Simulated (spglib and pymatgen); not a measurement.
Given:

```cif
data_O20Se8
_chemical_formula_sum 'Se8 O20'
_space_group_name_H-M_alt 'P 1'
_space_group_IT_number 1
_cell_length_a 4.58223
_cell_length_b 6.97383
_cell_length_c 13.72286
_cell_angle_alpha 90.000
_cell_angle_beta 92.284
_cell_angle_gamma 90.000
loop_
_space_group_symop_operation_xyz
  'x, y, z'
loop_
_atom_site_label
_atom_site_type_symbol
_atom_site_fract_x
_atom_site_fract_y
_atom_site_fract_z
_atom_site_occupancy
Se1 Se 0.35323 0.23939 0.64026 1
Se2 Se 0.64677 0.76061 0.35974 1
Se3 Se 0.64677 0.73939 0.85974 1
Se4 Se 0.35323 0.26061 0.14026 1
Se5 Se 0.50040 0.28638 0.87146 1
Se6 Se 0.49960 0.71362 0.12854 1
Se7 Se 0.49960 0.78638 0.62854 1
Se8 Se 0.50040 0.21362 0.37146 1
O1 O 0.70233 0.24697 0.64252 1
O2 O 0.29767 0.75303 0.35748 1
O3 O 0.29767 0.74697 0.85748 1
O4 O 0.70233 0.25303 0.14252 1
O5 O 0.25776 0.27867 0.77177 1
O6 O 0.74224 0.72133 0.22823 1
O7 O 0.74224 0.77867 0.72823 1
O8 O 0.25776 0.22133 0.27177 1
O9 O 0.29850 0.16415 0.46198 1
O10 O 0.70150 0.83585 0.53802 1
O11 O 0.70150 0.66415 0.03802 1
O12 O 0.29850 0.33585 0.96198 1
O13 O 0.70668 0.40126 0.37738 1
O14 O 0.29332 0.59874 0.62262 1
O15 O 0.29332 0.90126 0.12262 1
O16 O 0.70668 0.09874 0.87738 1
O17 O 0.73153 0.02642 0.34588 1
O18 O 0.26847 0.97358 0.65412 1
O19 O 0.26847 0.52642 0.15412 1
O20 O 0.73153 0.47358 0.84588 1
```

Find the space group, the conventional cell and the occupied Wyckoff positions.

Monoclinic, point group 2/m, Pearson symbol mP28; the primitive cell holds 28 atoms. Sites, in one of the equivalent choices of origin:

Space group P2₁/c (No. 14); a = 4.582 Å, b = 6.974 Å, c = 13.723 Å, α = γ = 90.00°, β = 92.28°

```csv
atom,site,symmetry,x,y,z
Se,4e,1,0.3532,0.2606,0.1403
Se,4e,1,0.5004,0.2136,0.3715
O,4e,1,0.7023,0.2530,0.1425
O,4e,1,0.2578,0.2213,0.2718
O,4e,1,0.2985,0.1641,0.4620
O,4e,1,0.2933,0.9013,0.1226
O,4e,1,0.2685,0.5264,0.1541
```

Coordinates from mp-27358 of the Materials Project (computed, not measured). (spglib and pymatgen; tolerance 0.01 Å.)
